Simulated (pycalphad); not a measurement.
Source of the numbers: pycalphad with the COST 507 light-alloy database (1999); pressure 1 atm. No gas phase is included, though pure Zn would boil below 1450 K. The data set is of 1999 and partly superseded. Diffusion is slow at the low end, where real alloys seldom reach equilibrium.

# Cu-76.65Zn (at.%): equilibrium cooling sequence

```json
[
 {"T (K)": "1014.0", "phases above": "liquid", "phases below": "CUZN_GAMMA + liquid"},
 {"T (K)": "972.3", "phases above": "CUZN_GAMMA + liquid", "phases below": "bcc + liquid"},
 {"T (K)": "887.1", "phases above": "bcc + liquid", "phases below": "bcc"},
 {"T (K)": "864.3", "phases above": "bcc", "phases below": "bcc + hcp"},
 {"T (K)": "832.0", "phases above": "bcc + hcp", "phases below": "CUZN_GAMMA + hcp"}
]
```

Changes were sought between steps of 25 K, so a narrower field can be missed.

Database names, with the compositions (at.%) that they take in these runs: CUZN_GAMMA: Zn 64-69 Cu 31-36. In Cu-Zn the hcp model also describes the ε phase near CuZn₄.
